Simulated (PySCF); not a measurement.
Gas-phase reaction: AlCl + Cl + H = AlHCl2

Energies from PySCF (xtb for GFN2), thermal terms from the rigid-rotor harmonic-oscillator model, ideal gas at 1 bar. † marks an energy on the PBE0/def2-TZVP geometry and frequencies; other levels use their own. MP2 and CCSD(T) freeze the core. Open shells (unrestricted): Cl (multiplicity 2), H (multiplicity 2); the rest are closed-shell singlets. GFN2 has no spin-polarisation term. Spin-orbit splitting is ignored; it lowers the true energy and changes the entropy of Cl. AlHCl2: computed as isolated molecules; such fragments, hydroxides, amides, oligomers or adducts are transient or little studied in the gas. MP2 isn't extrapolated to the basis-set limit. CCSD(T) isn't extrapolated to the basis-set limit.

```csv
level,"ΔH°(298 K), kJ"
BLYP/def2-TZVP†,…
CCSD(T)/def2-SVP†,-608
CCSD(T)/def2-TZVPP†,-633
GFN2-xTB,…
M06-2X/def2-TZVP†,-637
MP2/def2-SVP†,-625
PBE0/def2-QZVP†,…
PBE0/def2-TZVP,…
```

Task: Fill in the missing entries.

Result: 
- BLYP/def2-TZVP†, ΔH°(298 K), kJ: -608
- GFN2-xTB, ΔH°(298 K), kJ: -823
- PBE0/def2-QZVP†, ΔH°(298 K), kJ: -638
- PBE0/def2-TZVP, ΔH°(298 K), kJ: -636
